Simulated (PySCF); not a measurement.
SMILES C(=C/CC)/c1ccccc1, singlet, GFN2-xTB optimised geometry.

```
22

C     -2.82    -1.89     2.92
C     -2.41    -1.10     1.68
C     -1.68    -1.97     0.70
C     -0.59    -1.67     0.01
C      0.12    -0.39     0.00
C     -0.54     0.84    -0.04
C      0.17     2.02    -0.05
C      1.55     2.01    -0.02
C      2.23     0.80     0.00
C      1.52    -0.39     0.00
H     -3.34    -1.25     3.62
H     -1.94    -2.30     3.41
H     -3.48    -2.71     2.65
H     -1.77    -0.26     1.97
H     -3.31    -0.69     1.21
H     -2.10    -2.96     0.60
H     -0.14    -2.44    -0.61
H     -1.62     0.86    -0.09
H     -0.36     2.96    -0.08
H      2.11     2.94    -0.02
H      3.31     0.78     0.01
H      2.04    -1.33     0.01
```

Density from B3LYP/def2-SVP (PySCF) at that geometry.

Minimum of the electron density along straight lines between bonded atoms, close to the bond critical point (lines longer than 1.1 times the sum of covalent radii, or with two minima, are not listed):

```
bond     length / Å  ρ at the minimum / e bohr⁻³  ∇²ρ there / e bohr⁻⁵  position (fraction from the first atom)
-------  ----------  ---------------------------  --------------------  ---------------------------------------
C1–C2         1.528                        0.243                 -0.56                                     0.50
C2–C3         1.496                        0.259                 -0.62                                     0.49
C3–C4         1.330                        0.342                 -0.91                                     0.50
C4–C5         1.464                        0.274                 -0.67                                     0.50
C5–C6         1.394                        0.309                 -0.79                                     0.50
C6–C7         1.383                        0.315                 -0.82                                     0.50
C7–C8         1.384                        0.314                 -0.82                                     0.50
C8–C9         1.385                        0.314                 -0.81                                     0.50
C5–C10        1.395                        0.309                 -0.79                                     0.50
C9–C10        1.381                        0.316                 -0.82                                     0.50
C1–H11        1.088                        0.277                 -1.02                                     0.62
C1–H12        1.088                        0.278                 -1.02                                     0.63
C1–H13        1.088                        0.277                 -1.01                                     0.62
C2–H14        1.091                        0.279                 -1.02                                     0.63
C2–H15        1.095                        0.273                 -0.97                                     0.62
C3–H16        1.083                        0.282                 -1.05                                     0.63
C4–H17        1.084                        0.281                 -1.05                                     0.63
C6–H18        1.079                        0.285                 -1.09                                     0.63
C7–H19        1.081                        0.284                 -1.08                                     0.63
C8–H20        1.080                        0.284                 -1.08                                     0.63
C9–H21        1.081                        0.284                 -1.08                                     0.63
C10–H22       1.081                        0.283                 -1.07                                     0.63
```
